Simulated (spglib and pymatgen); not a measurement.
## Ca$_{2}$MgPd$_{2}$: a form to analyse

Space group Immm (No. 71); a = 4.3185 Å, b = 5.9012 Å, c = 8.9092 Å, α = 90.00°, β = 90.00°, γ = 90.00°

```tsv
atom	site	symmetry	x	y	z
Ca	4j	mm2	0.0000	0.5000	0.1993
Mg	2a	mmm	0.0000	0.0000	0.0000
Pd	4h	m2m	0.0000	0.2352	0.5000
```

Problem. Which lines does a powder of this crystal give with Ag Kα radiation (λ = 0.560885 Å)?

Solution. Simulated powder pattern, Ag Kα, λ = 0.560885 Å (kinematic, ideal powder, no thermal factors, no anomalous dispersion; the 30 strongest lines at most, above 1 %, up to 2θ = 30°):

```json
[
 {"2θ (°)": "7.22", "d (Å)": "4.455", "I/Imax (%)": "53", "hkl": "(002)"},
 {"2θ (°)": "8.28", "d (Å)": "3.886", "I/Imax (%)": "70", "hkl": "(101)"},
 {"2θ (°)": "10.91", "d (Å)": "2.951", "I/Imax (%)": "7.0", "hkl": "(020)"},
 {"2θ (°)": "11.73", "d (Å)": "2.745", "I/Imax (%)": "28", "hkl": "(112)"},
 {"2θ (°)": "12.14", "d (Å)": "2.653", "I/Imax (%)": "5.3", "hkl": "(013)"},
 {"2θ (°)": "13.09", "d (Å)": "2.460", "I/Imax (%)": "52", "hkl": "(022)"},
 {"2θ (°)": "13.16", "d (Å)": "2.447", "I/Imax (%)": "54", "hkl": "(103)"},
 {"2θ (°)": "13.71", "d (Å)": "2.350", "I/Imax (%)": "100", "hkl": "(121)"},
 {"2θ (°)": "14.47", "d (Å)": "2.227", "I/Imax (%)": "22", "hkl": "(004)"},
 {"2θ (°)": "14.93", "d (Å)": "2.159", "I/Imax (%)": "30", "hkl": "(200)"},
 {"2θ (°)": "16.60", "d (Å)": "1.943", "I/Imax (%)": "13", "hkl": "(202)"},
 {"2θ (°)": "17.13", "d (Å)": "1.884", "I/Imax (%)": "22", "hkl": "(123)"},
 {"2θ (°)": "18.15", "d (Å)": "1.778", "I/Imax (%)": "8.6", "hkl": "(024)"},
 {"2θ (°)": "19.69", "d (Å)": "1.640", "I/Imax (%)": "5.7", "hkl": "(033)"},
 {"2θ (°)": "19.90", "d (Å)": "1.623", "I/Imax (%)": "31", "hkl": "(222)"},
 {"2θ (°)": "20.84", "d (Å)": "1.550", "I/Imax (%)": "15", "hkl": "(204)"},
 {"2θ (°)": "21.77", "d (Å)": "1.485", "I/Imax (%)": "6.6", "hkl": "(006)"},
 {"2θ (°)": "21.92", "d (Å)": "1.475", "I/Imax (%)": "8.4", "hkl": "(040)"},
 {"2θ (°)": "22.49", "d (Å)": "1.438", "I/Imax (%)": "33", "hkl": "(125)"},
 {"2θ (°)": "23.46", "d (Å)": "1.379", "I/Imax (%)": "6.7", "hkl": "(141)"},
 {"2θ (°)": "23.58", "d (Å)": "1.372", "I/Imax (%)": "7.7", "hkl": "(224)"},
 {"2θ (°)": "24.80", "d (Å)": "1.306", "I/Imax (%)": "5.3", "hkl": "(233)"},
 {"2θ (°)": "25.01", "d (Å)": "1.295", "I/Imax (%)": "7.7", "hkl": "(303)"},
 {"2θ (°)": "25.31", "d (Å)": "1.280", "I/Imax (%)": "16", "hkl": "(321)"},
 {"2θ (°)": "25.65", "d (Å)": "1.263", "I/Imax (%)": "13", "hkl": "(143)"},
 {"2θ (°)": "26.36", "d (Å)": "1.230", "I/Imax (%)": "6.2", "hkl": "(044)"},
 {"2θ (°)": "26.50", "d (Å)": "1.223", "I/Imax (%)": "7.0", "hkl": "(206)"},
 {"2θ (°)": "26.56", "d (Å)": "1.221", "I/Imax (%)": "6.2", "hkl": "(107)"},
 {"2θ (°)": "26.62", "d (Å)": "1.218", "I/Imax (%)": "8.9", "hkl": "(240)"},
 {"2θ (°)": "27.35", "d (Å)": "1.186", "I/Imax (%)": "5.4", "hkl": "(323)"}
]
```

Coordinates from mp-1068035 of the Materials Project (computed, not measured). Worked out with spglib and pymatgen to 0.01 Å.
